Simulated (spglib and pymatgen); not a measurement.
# B$_{2}$Mo$_{2}$Ru in Pnnm

Space group Pnnm (No. 58); a = 7.5317 Å, b = 9.6207 Å, c = 3.0986 Å, α = β = γ = 90.00°

| atom | site | symmetry | x | y | z |
|---|---|---|---|---|---|
| B | 4g | ..m | 0.6153 | 0.0392 | 0.0000 |
| B | 4g | ..m | 0.6253 | 0.2322 | 0.0000 |
| Mo | 4g | ..m | 0.3090 | 0.3708 | 0.0000 |
| Mo | 4g | ..m | 0.0746 | 0.6398 | 0.0000 |
| Ru | 4g | ..m | 0.1203 | 0.1082 | 0.0000 |

Task: How many optical modes are there at Γ, of which symmetry, and which show in IR and Raman spectra?

Result: Point group mmm, 20 atoms in the primitive cell, 60 modes. Γ = 10Ag + 10B1g + 5B2g + 5B3g + 5Au + 5B1u + 10B2u + 10B3u. Acoustic: B1u + B2u + B3u. IR active: 4B1u + 9B2u + 9B3u. Raman active: 10Ag + 10B1g + 5B2g + 5B3g. Silent: 5Au. (Labels as in phonopy's character tables, standard setting.)

Task: Can this crystal be polar, piezoelectric or chiral, and how many independent tensor components has it?

Result: 
```
Property                                                                                Value
------------------------  -------------------------------------------------------------------
Point group                                                                               mmm
Centre of inversion                                                                       yes
Chiral (Sohncke) group                                                                     no
Spontaneous polarisation                                                            forbidden
Dielectric tensor                                       3 independent; non-zero ε11, ε22, ε33
Piezoelectric tensor                                                                 all zero
Elastic tensor            9 independent; non-zero C11, C12, C13, C22, C23, C33, C44, C55, C66
```

(Cartesian frame: a along x, b in the xy plane; Voigt indices.)

Coordinates from mp-1190254 of the Materials Project (computed, not measured). Analysis: spglib and pymatgen, 0.01 Å.
